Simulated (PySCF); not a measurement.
**Computed properties of H5NO3Zr, SMILES [NH2][Zr]([OH])([OH])[OH], multiplicity 1**

Zr(OH)3(NH2) (H₅NO₃Zr), SMILES [NH2][Zr]([OH])([OH])[OH], multiplicity 1. The structure is a stationary point at B3LYP-D3(BJ)/def2-SVP. The spin state was assumed, not searched. The structure was generated by enumeration; whether it is a known compound was not checked. The def2 effective core potentials stand for the cores of Zr; spin–orbit coupling is left out. One conformer was computed; it need not be the lowest. All values are computed for the isolated molecule unless a solvent is named; none is compared with measurement here.

**Structure.** The optimised structure has Cs symmetry. All 24 harmonic modes at B3LYP-D3(BJ)/def2-SVP (PySCF) are real, so it is a minimum. With heavy atoms numbered as in [Zr:1]([OH:2])([OH:4])([OH:6])[NH2:8], the shortest bond between them is Zr1–O2 at 1.941 Å and the longest Zr1–N8 at 2.053 Å.

**Vibrations.** The strongest infrared lines (harmonic, unscaled, degenerate partners summed) lie at 281 cm⁻¹ (354 km/mol, H 67 %, O 29 %), 3972 cm⁻¹ (280 km/mol, H 94 %), 283 cm⁻¹ (270 km/mol, H 79 %, O 20 %). The softest mode is at 127 cm⁻¹ and the zero-point energy is 38.4 kcal/mol.

**Electronic structure.** HF/def2-TZVP (PySCF) places the frontier levels at -10.32 and 1.84 eV, a gap of 12.16 eV, and gives a dipole moment of 0.55 D and a mean polarisability of 48.6 bohr³. PBE/def2-TZVP (PySCF) at the same geometry gives -5.49 and -0.68 eV, so its gap is 7.35 eV narrower. An orbital gap is neither the optical nor the fundamental gap.

**Excitations.** TDDFT-B3LYP/def2-SVPD (PySCF) has S1 at 5.38 eV (230 nm, f = 0.001, dark); the most intense of the 10 singlets computed lies at 6.20 eV (f = 0.06). T1 (TDA) is at 5.26 eV. TDDFT-PBE/def2-SVPD (PySCF) puts S1 at 4.85 eV. No vertical singlet excitation falls in the visible range (under 3.1 eV).
